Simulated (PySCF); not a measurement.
AlF, neutral, multiplicity 1. Atoms are numbered in the order given.

```xyz
2

Al     0.0000     0.0000    -0.6813
F      0.0000     0.0000     0.9840
```
Charge 0, spin multiplicity 1.

Geometry optimised at PBE0-D3(BJ)/def2-TZVPD.

These are PBE0/pcSseg-2 (PySCF) values and carry that method's errors.

GIAO shieldings, no solvent; atoms alike by connectivity are averaged. δ = σ(ref) − σ: ¹⁹F against CFCl3 (σ = 165.8 ppm), references at their B3LYP-D3(BJ)/def2-TZVP geometries, non-relativistic.

Computed chemical shifts:
```tsv
nucleus	atoms	count	δ (ppm)
¹⁹F	F2	1	-5.6
```
